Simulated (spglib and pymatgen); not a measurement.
# Mg4Te3Se in P-4m2

Space group P-4m2 (No. 115); a = b = 4.487 Å, c = 12.638 Å, α = β = γ = 90.00°

```csv
atom,site,symmetry,x,y,z
Mg,2g,2mm.,0.0000,0.5000,0.3921
Mg,2g,2mm.,0.5000,0.0000,0.1307
Te,2f,2mm.,0.5000,0.5000,0.2616
Te,1a,-4m2,0.0000,0.0000,0.0000
Se,1d,-4m2,0.0000,0.0000,0.5000
```

Decompose the zone-centre vibrations into irreducible representations and say which are IR or Raman active.

Point group -42m, 8 atoms in the primitive cell, 24 modes. Γ = 3A1 + 5B2 + 8E. Acoustic: B2 + E. IR active: 4B2 + 7E. Raman active: 3A1 + 4B2 + 7E. Silent: none. (Labels as in phonopy's character tables, standard setting.)

Structure: Materials Project mp-1222094, relaxed with DFT. Analysis: spglib and pymatgen, 0.01 Å.
